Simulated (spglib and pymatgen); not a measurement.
Simulated powder pattern, Cu Kα1, λ = 1.54056 Å (kinematic, ideal powder, no thermal factors, no anomalous dispersion; the 14 strongest lines at most, above 1 %, up to 2θ = 90°):

```json
[
 {"2θ (°)": "11.94", "I/Imax (%)": "27"},
 {"2θ (°)": "12.95", "I/Imax (%)": "11"},
 {"2θ (°)": "20.13", "I/Imax (%)": "8.3"},
 {"2θ (°)": "28.76", "I/Imax (%)": "22"},
 {"2θ (°)": "31.11", "I/Imax (%)": "9.1"},
 {"2θ (°)": "33.15", "I/Imax (%)": "100"},
 {"2θ (°)": "34.71", "I/Imax (%)": "7.3"},
 {"2θ (°)": "47.20", "I/Imax (%)": "32"},
 {"2θ (°)": "47.98", "I/Imax (%)": "31"},
 {"2θ (°)": "56.56", "I/Imax (%)": "8.6"},
 {"2θ (°)": "59.56", "I/Imax (%)": "14"},
 {"2θ (°)": "69.58", "I/Imax (%)": "9.7"},
 {"2θ (°)": "78.70", "I/Imax (%)": "11"},
 {"2θ (°)": "79.86", "I/Imax (%)": "10.0"}
]
```

Task: Which structure gives this pattern?
A) Zr3N4, Pnma (No. 62), a = 9.8018 Å, b = 3.2836 Å, c = 10.8241 Å, α = β = γ = 90.00°
B) ZrIr, Pm-3m (No. 221), a = b = c = 3.3173 Å, α = β = γ = 90.00°
C) TiBr4, P2₁/c (No. 14), a = 10.4442 Å, b = 7.0065 Å, c = 10.4711 Å, α = γ = 90.00°, β = 101.77°
D) ZrBr2, R-3, hexagonal axes (No. 148), a = b = 13.6628 Å, c = 9.4990 Å, α = β = 90.00°, γ = 120.00°

Result: D, ZrBr2, R-3, hexagonal axes (No. 148), a = b = 13.6628 Å, c = 9.4990 Å, α = β = 90.00°, γ = 120.00°

Other candidates: TiBr4, DFT-relaxed, Materials Project mp-27634; ZrIr, DFT-relaxed, Materials Project mp-11484; Zr3N4, DFT-relaxed, Materials Project mp-277.

Structure: Materials Project mp-28495, relaxed with DFT. Worked out with spglib and pymatgen to 0.01 Å.
